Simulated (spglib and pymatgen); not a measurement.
Space group P-62c (No. 190); a = b = 7.4823 Å, c = 7.2417 Å, α = β = 90.00°, γ = 120.00°

| atom | site | symmetry | x | y | z |
|---|---|---|---|---|---|
| Sc | 6h | m.. | 0.4007 | 0.0145 | 0.2500 |
| Sn | 6g | .2. | 0.2745 | 0.2745 | 0.0000 |
| Pd | 4f | 3.. | 0.3333 | 0.6667 | 0.0319 |
| Pd | 2b | -6.. | 0.0000 | 0.0000 | 0.2500 |

Problem. Generate every atomic position in the conventional cell.

Solution. 18 atoms, in fractional coordinates:

| atom | x | y | z |
|---|---|---|---|
| Sc | 0.0145 | 0.4007 | 0.7500 |
| Sc | 0.3862 | 0.9855 | 0.7500 |
| Sc | 0.4007 | 0.0145 | 0.2500 |
| Sc | 0.5993 | 0.6138 | 0.7500 |
| Sc | 0.6138 | 0.5993 | 0.2500 |
| Sc | 0.9855 | 0.3862 | 0.2500 |
| Sn | 0.0000 | 0.7255 | 0.0000 |
| Sn | 0.0000 | 0.7255 | 0.5000 |
| Sn | 0.2745 | 0.2745 | 0.0000 |
| Sn | 0.2745 | 0.2745 | 0.5000 |
| Sn | 0.7255 | 0.0000 | 0.0000 |
| Sn | 0.7255 | 0.0000 | 0.5000 |
| Pd | 0.3333 | 0.6667 | 0.0319 |
| Pd | 0.3333 | 0.6667 | 0.4681 |
| Pd | 0.6667 | 0.3333 | 0.5319 |
| Pd | 0.6667 | 0.3333 | 0.9681 |
| Pd | 0.0000 | 0.0000 | 0.2500 |
| Pd | 0.0000 | 0.0000 | 0.7500 |

Structure: Materials Project mp-17092, relaxed with DFT. By spglib and pymatgen, symprec 0.01 Å.
